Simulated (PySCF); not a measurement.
Gas-phase reaction: 2 H3SiGeH3 + Si ⇌ 2 GeH3 + c-Si3H6

Computed with PySCF (xtb for GFN2) and rigid-rotor harmonic-oscillator thermochemistry at 1 bar. † marks an energy on the PBE0/def2-TZVP geometry and frequencies; other levels use their own. MP2 and CCSD(T) freeze the core. 6-31G* has spherical d functions here. Open shells (unrestricted): Si (multiplicity 3), GeH3 (multiplicity 2); the rest are closed-shell singlets. GFN2 has no spin-polarisation term. Spin-orbit splitting is ignored; it lowers the true energy and changes the entropy of Si. B3LYP is the form with VWN-RPA correlation. Ge: all electrons, no relativistic terms. GeH3, c-Si3H6: computed as isolated molecules; such fragments, hydroxides, amides, oligomers or adducts are transient or little studied in the gas. MP2 isn't extrapolated to the basis-set limit. CCSD(T) isn't extrapolated to the basis-set limit.

```
level                ΔH°(298 K), kJ
-------------------  --------------
B3LYP/def2-TZVP†                 28
BLYP/def2-TZVP†                   ?
CCSD(T)/def2-TZVPP†               ?
GFN2-xTB                        140
HF/6-31G*                         ?
M06-2X/def2-TZVP†                -9
MP2/def2-SVP†                    44
PBE/def2-TZVP†                    ?
PBE0/def2-QZVP†                   1
PBE0/def2-SVP†                    6
r2SCAN/def2-TZVP†                -9
```

Problem. Complete the blanks.

Solution. 
- BLYP/def2-TZVP†, ΔH°(298 K), kJ: 24
- CCSD(T)/def2-TZVPP†, ΔH°(298 K), kJ: 46
- HF/6-31G*, ΔH°(298 K), kJ: 91
- PBE/def2-TZVP†, ΔH°(298 K), kJ: -7
